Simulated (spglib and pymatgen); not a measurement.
# TePb₂Se in R-3m

Space group R-3m, hexagonal axes (No. 166); a = b = 4.4942 Å, c = 22.0050 Å, α = β = 90.00°, γ = 120.00°

```tsv
atom	site	symmetry	x	y	z
Te	3b	-3m	0.0000	0.0000	0.5000
Pb	6c	3m	0.0000	0.0000	0.2553
Se	3a	-3m	0.0000	0.0000	0.0000
```

Task: How many optical modes are there at Γ, of which symmetry, and which show in IR and Raman spectra?

Result: Point group -3m, 4 atoms in the primitive cell, 12 modes. Γ = A1g + Eg + 3A2u + 3Eu. Acoustic: A2u + Eu. IR active: 2A2u + 2Eu. Raman active: A1g + Eg. Silent: none. (Labels as in phonopy's character tables, standard setting.)

Task: Can this crystal be polar, piezoelectric or chiral, and how many independent tensor components has it?

Result: 
```
Property                                                                                              Result
------------------------  ----------------------------------------------------------------------------------
Point group                                                                                              -3m
Centre of inversion                                                                                      yes
Chiral (Sohncke) group                                                                                    no
Spontaneous polarisation                                                                           forbidden
Dielectric tensor                                                      2 independent; non-zero ε11, ε22, ε33
Piezoelectric tensor                                                                                all zero
Elastic tensor            6 independent; non-zero C11, C12, C13, C14, C22, C23, C24, C33, C44, C55, C56, C66
```

(Cartesian frame: a along x, b in the xy plane; Voigt indices.)

Structure: Materials Project mp-1217291, relaxed with DFT. Analysis: spglib and pymatgen, 0.01 Å.
